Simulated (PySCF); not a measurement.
Gas-phase reaction: HBNH = BH + H + N

Computed with PySCF and rigid-rotor harmonic-oscillator thermochemistry at 1 bar. † marks an energy on the PBE0/def2-TZVP geometry and frequencies; other levels use their own. 6-31G* has spherical d functions here. Open shells (unrestricted): H (multiplicity 2), N (multiplicity 4); the rest are closed-shell singlets. B3LYP is the form with VWN-RPA correlation. HBNH: computed as isolated molecules; such fragments, hydroxides, amides, oligomers or adducts are transient or little studied in the gas.

PBE0/def2-SVP† gives ΔH°(298 K) = 1112 kJ.

Q: What do PBE/def2-TZVP†, B3LYP/6-31G*, r2SCAN/def2-TZVP† give?

A: PBE/def2-TZVP†: 1144 kJ; B3LYP/6-31G*: 1085 kJ; r2SCAN/def2-TZVP†: 1106 kJ. For scale, ΔH°(298 K) is 1112 kJ at this level, 1097 kJ at ωB97M-V/def2-TZVP†, and runs from 715 to 1560 kJ over the 20 levels computed.
